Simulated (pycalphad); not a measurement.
An equivalent pycalphad script:

```python
from pycalphad import Database, equilibrium, calculate, variables as v
import numpy as np
db = Database('COST507.tdb')
comps = ['MN', 'AL', 'VA']
phases = ['AL11MN4', 'AL12MN', 'AL4MN', 'AL6MN', 'AL8MN5_D810', 'BCC_A2', 'CBCC_A12', 'CUB_A13', 'FCC_A1', 'HCP_A3', 'LIQUID']
eq = equilibrium(db, comps, phases, {v.X('AL'): 0.011, v.T: np.arange(1650, 499, -40), v.P: 101325, v.N: 1}, output=['HM', 'SM'])
```

All values are pycalphad results on the COST 507 light-alloy database (1999) (1 atm), not direct measurements. These are 1990s assessments: newer ones move some temperatures and phases. Phase fractions are per mole of atoms. Diffusion is slow at the low end, where real alloys seldom reach equilibrium.

Results at three of the temperatures:

```
T = 1210.00 K, P = 101325 Pa, N = 1 mol of atoms
G = -64464 J/mol, H = 31739 J/mol, S = 79.51 J/(mol K)  (SER reference)
chemical potentials (J/mol): Mn -63529, Al -148558
phase             fraction      x(Mn)      x(Al)
CUB_A13             1.0000     0.9890     0.0110
```

```
T = 1090.00 K, P = 101325 Pa, N = 1 mol of atoms
G = -55160 J/mol, H = 27165 J/mol, S = 75.53 J/(mol K)  (SER reference)
chemical potentials (J/mol): Mn -54198, Al -141632
phase             fraction      x(Mn)      x(Al)
CUB_A13             1.0000     0.9890     0.0110
```

```
T = 1050.00 K, P = 101325 Pa, N = 1 mol of atoms
G = -52166 J/mol, H = 25677 J/mol, S = 74.14 J/(mol K)  (SER reference)
chemical potentials (J/mol): Mn -51196, Al -139416
phase             fraction      x(Mn)      x(Al)
CUB_A13             1.0000     0.9890     0.0110
```

Changes of the phase set, refined by bisection:

| T (°C) | phases above | phases below |
|---|---|---|
| 1254.7 | LIQUID | BCC_A2 + LIQUID |
| 1251.9 | BCC_A2 + LIQUID | BCC_A2 |
| 1136.4 | BCC_A2 | BCC_A2 + FCC_A1 |
| 1136.3 | BCC_A2 + FCC_A1 | FCC_A1 |
| 1073.1 | FCC_A1 | CUB_A13 + FCC_A1 |
| 1071.4 | CUB_A13 + FCC_A1 | CUB_A13 |
| 686.1 | CUB_A13 | CBCC_A12 + CUB_A13 |
| 666.7 | CBCC_A12 + CUB_A13 | CBCC_A12 |

FCC_A1 is fcc; BCC_A2 is bcc; CBCC_A12 is α-Mn; CUB_A13 is β-Mn. The hcp model here describes the intermediate ε phase of Al-Mn.
